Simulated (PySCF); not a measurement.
Gas-phase reaction: 2 NO₂ + 3 F₂ = 2 NF₃ + 2 O₂

Method: PySCF energies plus ideal-gas RRHO corrections (1 bar). Table values come from the NASA 1993 polynomials. After a fit of one offset per element over all species, the range-separated, M06-2X, PBE0/def2-QZVP and CCSD(T)/def2-TZVPP enthalpies, where run, lie to one side of the table for NF₃ (-20 kJ/mol): a fault of the table's entry, another state or a shared error of the levels is possible; this was not checked at source. † marks an energy on the PBE0/def2-TZVP geometry and frequencies. Open shells (unrestricted): NO₂ (multiplicity 2), O₂ (multiplicity 3); the rest are closed-shell singlets.

Levels: a) M06-2X/def2-TZVP†; b) HF/def2-TZVP†; c) BLYP/def2-TZVP†; d) ωB97M-V/def2-TZVP†; e) PBE/def2-TZVP†.

Question: Order the levels by the distance of their ΔH°(298 K) from the table for this reaction, closest first.

Answer: e (+6 kJ), c (+34 kJ), d (-68 kJ), a (-98 kJ), b (-237 kJ)

The table gives -332 kJ. The order holds for this reaction alone, and for the 1993 entries, some of which have been revised since.
